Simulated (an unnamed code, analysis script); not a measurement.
## Integrating the holding field of a free-standing triangular Fe monolayer, spacing 3.024 Å

Runs at fixed total moment give both an energy and the field that holds the moment. Check by hand that one is the integral of the other for a free-standing triangular Fe monolayer, spacing 3.024 Å, and predict a withheld energy.

Main program and level: unnamed code; PBE, PAW set soft_1.

## (1) Set-up

The cell holds 1 atom: 1 Fe. Cell: a = 3.024 Å, b = 3.024 Å, c = 14.000 Å, α = 90.0°, β = 90.0°, γ = 120.0°. An idealised lattice of chosen spacing, in vacuum. Vacuum lies along c.

## (2) One of the runs

input.yaml

```yaml
crystal:
  lattice:
    - [3.024, 0.0, 0.0]
    - [-1.512, 2.618861, 0.0]
    - [0.0, 0.0, 14.0]
  atoms:
    - { symbol: Fe, position: [0.0, 0.0, 0.5], spin: 0.444 }
magnetization:
  spin_polarized: true
  initial_magnetization: 0.444
  spin_locking: { lock_magnetization: hard }
kpoints:
  mp_grid: { grid: [20, 20, 1] }
hamiltonian:
  xc: pbe
  pseudopotentials: { kind: paw, paw: { folder: soft_1 } }
scf:
  occupations: { method: fermi_dirac, width: 0.1 }
  max_iter: 120
  convergence: { dr2_threshold: 1.0e-08 }
  lower_state_search: "off"
basis:
  ecutwfc: 420.0
```

Run with:

```console
dft run input.yaml --threads 1 --pin off --max-ram 2560MiB --backend cpu --events-out ev --progress --plain --runs-dir out
```

Numbers of over 12 decimals in the logs are rounded to 6 here.

The program printed:

```text
Engine: dft, aarch64-unknown-linux-gnu
Pseudopotentials: kind: paw
Pseudopotential: Fe, paw, valence charge 16, recommended cutoff 420 eV (normal), soft_1/Fe.paw
Functional definition: PBE
  parameter kappa = 0.804
  parameter beta = 0.066725
  exchange = pbe_x(kappa = kappa, mu = beta*pi^2/3)
  correlation = pbe_c(beta = beta)
Crystal: 1 atoms, lattice volume = 110.872 Å³
[...]
E_nonlocal   = 297.168200
  E_hartree    = 3768.197437
  E_xc         = -104.648109
  E_vxc        = -133.877702  (∫ρ·V_xc dr)
  E_paw        = -1385.585274  (= ΣΔE_a)
  E_vpaw       = -331.601776  (= ΣTr[D̂ρ^β])
  E_aug_tail   = -0.001022  (compensation charges beyond the density's cutoff)
  E_ewald      = 844.001048
  E_smearing   = -0.109972  (= −TS)
  E_closure    = 0.000000  (closes the sum)
  Σ components = -4476.742323   (vs F -4476.742323, Δ=0.00e0)
[key lines of the parts left out:]
SCF converged after 24 iterations
Magnetization: 0.4440 μB (8.2220 up, 7.7780 down)
Free energy (F): -4476.742323 eV
Fermi energy:    -1.991239 (↑ -2.054015, ↓ -1.928463) eV
```

Elapsed: 15 s, on 1 thread of Arm Neoverse V1, shared host; peak memory 0.43 GiB.

## (3) The table

The runs differ in the fixed total moment M alone. Energies count from a run without spin. The field is B = (E_F↑ − E_F↓)/2μB.

| M (μB a cell) | E (meV a cell) | B (T) |
| --- | --- | --- |
| 0.444 | -385.07 | -1085 |
| 0.889 | -427.40 | -2176 |
| 1.333 | -497.10 | -8813 |
| 1.778 | -747.95 | -10487 |
| 2.222 | -1031.87 | -11532 |
| 2.667 | ? | -11617 |
| 3.111 | -1548.27 | -3181 |
| 3.556 | -1506.93 | 5703 |
| 4 | -1266.92 | 12609 |

Wanted: E at M = 2.667 μB.

## (4) The relation

Moving δN electrons from the down to the up channel costs (E_F↑ − E_F↓) δN and raises M by 2 μB δN, so dE/dM = (E_F↑ − E_F↓)/2μB = B, and one tesla is 0.05788 meV per μB. Between neighbours the trapezoid rule gives ΔE ≈ ½ (B₁ + B₂) ΔM × 0.05788:

| from M | to M | ΔE by the rule (meV) | ΔE of the runs (meV) |
| --- | --- | --- | --- |
| 0.444 | 0.889 | -41.99 | -42.33 |
| 0.889 | 1.333 | -141.21 | -69.69 |
| 1.333 | 1.778 | -248.56 | -250.85 |
| 1.778 | 2.222 | -282.94 | -283.92 |
| 2.222 | 2.667 | -298.13 | ? |
| 2.667 | 3.111 | -190.16 | ? |
| 3.111 | 3.556 | 32.47 | 41.34 |
| 3.556 | 4 | 235.31 | 240.01 |

So E(2.667) ≈ -1031.87 + ½ × (-11532 + -11617) × 0.445 × 0.05788 = -1330 meV.

## (5) Where the field vanishes

B changes sign from negative to positive between 3.111 and 3.556 μB, a minimum of E. Linear interpolation puts B = 0 at M = 3.111 + 3181 × 0.445 / 8884 = 3.27 μB.

## (6) Outcome

* predicted energy: -1330 meV
* computed energy: -1335 meV
* moment at B = 0, by hand and by a free run: 3.27 and 3.27 μB

In words: The rule predicts -1330 meV, and the run gave -1335 meV; the trapezoid rule takes B as linear between the points. A free run settled at 3.27 μB, against 3.27 μB by hand. From M = 0, with E = 0 and B = 0, the rule would give -14 meV at the first row against -385, so these runs don't join the state without spin smoothly. Among the visible rows the rule misses from 0.889 to 1.333 μB: there B bends sharply or the runs change branch. Only parallel starts were used; spin–orbit coupling and spin fluctuations are left out. Energies are free energies at a smearing of 0.1 eV, and with partly filled levels differences shift, at times strongly, as the smearing goes to zero. The cell was taken as built, with atoms unrelaxed. In doubt: the program's search for lower states was switched off, so a lower magnetic state than those reached may exist.

[Logs and program files are shortened in this print: banners, set-up blocks, solver, clock and traceback lines can be left out without a mark of their own.]

[Logs are printed without paths, hosts, clocks, repeated set-up lines and the standing remarks that a program may print on its own settings, such as how far it seeks lower states.]

[Hosts, paths, dates, database ids (printed as entryN), source tags and the programs' standing remarks are cut or masked in the printed files.]
